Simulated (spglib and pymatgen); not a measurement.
**CsBi₂Br₇: a form to analyse**

An unreduced description of a crystal follows.

```yaml
crystal:
  lattice:
    - [6.96792, -12.33761, -0.18122]
    - [9.55755, -6.86988, 4.53841]
    - [-6.90980, 7.99975, 8.92384]
  atoms:
    - { symbol: Bi, position: [0.39480, 0.40818, 0.56624] }
    - { symbol: Bi, position: [0.12310, 0.02178, 0.47374] }
    - { symbol: Bi, position: [0.18180, 0.89998, 0.09764] }
    - { symbol: Bi, position: [0.45350, 0.28638, 0.19014] }
    - { symbol: Br, position: [0.34790, 0.22128, 0.52704] }
    - { symbol: Br, position: [0.85720, 0.20898, 0.52424] }
    - { symbol: Br, position: [0.17310, 0.48168, 0.24874] }
    - { symbol: Br, position: [0.22870, 0.08688, 0.13684] }
    - { symbol: Br, position: [0.72590, 0.47858, 0.27024] }
    - { symbol: Br, position: [0.96650, 0.96078, 0.76974] }
    - { symbol: Br, position: [0.61010, 0.34738, 0.89414] }
    - { symbol: Br, position: [0.50800, 0.58738, 0.65654] }
    - { symbol: Br, position: [0.40350, 0.82648, 0.41514] }
    - { symbol: Br, position: [0.06860, 0.72078, 0.00734] }
    - { symbol: Br, position: [0.71940, 0.09918, 0.13964] }
    - { symbol: Br, position: [0.13180, 0.33118, 0.90424] }
    - { symbol: Br, position: [0.85070, 0.82958, 0.39364] }
    - { symbol: Br, position: [0.44480, 0.97698, 0.75964] }
    - { symbol: Cs, position: [0.99750, 0.58038, 0.65564] }
    - { symbol: Cs, position: [0.57910, 0.72778, 0.00824] }
```

Task: Reduce this cell to its standard setting and name the space group.

Result: Triclinic, point group -1, Pearson symbol aP20; the primitive cell holds 20 atoms. Sites, in one of the equivalent choices of origin:

Space group P-1 (No. 2); a = 7.673 Å, b = 9.760 Å, c = 10.692 Å, α = 76.01°, β = 83.64°, γ = 76.33°

```tsv
atom	site	symmetry	x	y	z
Cs	2i	1	0.6145	0.1355	0.6882
Bi	2i	1	0.1278	0.3606	0.3737
Bi	2i	1	0.6930	0.2975	0.0607
Br	2i	1	0.1355	0.1268	0.5683
Br	2i	1	0.0320	0.2124	0.2044
Br	2i	1	0.4993	0.2379	0.3238
Br	2i	1	0.2404	0.5151	0.5471
Br	2i	1	0.1049	0.6530	0.1716
Br	2i	1	0.7288	0.0206	0.0517
Br	2i	1	0.6234	0.6238	0.0685
```

Coordinates from mp-1105273 of the Materials Project (computed, not measured). (spglib and pymatgen; tolerance 0.01 Å.)
